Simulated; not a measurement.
Gas-phase reaction in SMILES: C[Si](C)(O)O[SiH3] + 5 [H][H] (H2) → 2 C (CH4) + 2 O (H2O) + 2 [SiH4] (SiH4)
Each molecule is optimised on its own at B3LYP-D3(BJ)/def2-TZVP, one conformer each, not searched for the lowest.

Quantity: energy of full hydrogenation (electronic energy difference), in kJ/mol. Cores are frozen in the correlated levels unless marked. No spin-orbit coupling. No relativistic terms. CBS marks a two-point X^-3 extrapolation of the correlation energy; Hartree-Fock from the larger set.

```csv
level,program,energy of full hydrogenation (kJ/mol)
PBE/def2-TZVPD,unnamed code,161.1
r2SCAN-D3(BJ)/def2-TZVPD,unnamed code + dftd3,221.5
PBE0-D3(BJ)/def2-TZVPD,unnamed code + dftd3,181.9
BHLYP-D3(BJ)/def2-TZVPD,unnamed code + dftd3,200.1
HSE06-D3(BJ)/def2-TZVPD,unnamed code + dftd3,180.3
B2GP-PLYP-D4/def2-TZVPD,unnamed code + dftd4,[?]
SCS-MP2/aug-cc-pV(D+d)Z,unnamed code,128.3
SCS-MP2/cc-pV(T+d)Z,unnamed code,217.2
CCSD/cc-pV(D+d)Z,unnamed code,[?]
"CCSD(T)/CBS(cc-pV(T+d)Z,cc-pV(Q+d)Z)",unnamed code,[?]
```

Complete the blanks.


- B2GP-PLYP-D4/def2-TZVPD, energy of full hydrogenation (kJ/mol): 215.0
- CCSD/cc-pV(D+d)Z, energy of full hydrogenation (kJ/mol): 123.3
- CCSD(T)/CBS(cc-pV(T+d)Z,cc-pV(Q+d)Z), energy of full hydrogenation (kJ/mol): 216.0
